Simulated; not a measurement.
Molecule: AlF, charge 1, multiplicity 2. 
Structure (B3LYP-D3(BJ)/def2-TZVP minimum search):
```xyz
2

Al     0.0000     0.0000    -0.6579
F      0.0000     0.0000     0.9504
```
Charge +1, spin multiplicity 2.

Basis-set convergence of Hartree-Fock and MP2 correlation energies (hartree) with the program. Valence correlation only, unless marked. UHF or UKS for open shells. No spin-orbit coupling. No relativistic terms.

```json
[
 {"basis": "def2-SVP", "functions": "32", "E(HF)": "-340.94359", "E(corr, MP2)": "-0.21232"},
 {"basis": "def2-TZVPP", "functions": "73", "E(HF)": "-341.16161", "E(corr, MP2)": "-0.28045"},
 {"basis": "def2-QZVPP", "functions": "127", "E(HF)": "-341.17397", "E(corr, MP2)": "-0.30720"}
]
```

Extrapolating the two largest sets (X = 3 and 4) as X^-3: E(corr) = (64·(-0.30720) - 27·(-0.28045))/37 = -0.3267 Eh, an estimate of the basis-set limit. The largest set recovers 94.0 % of it, the smallest 65.0 %.
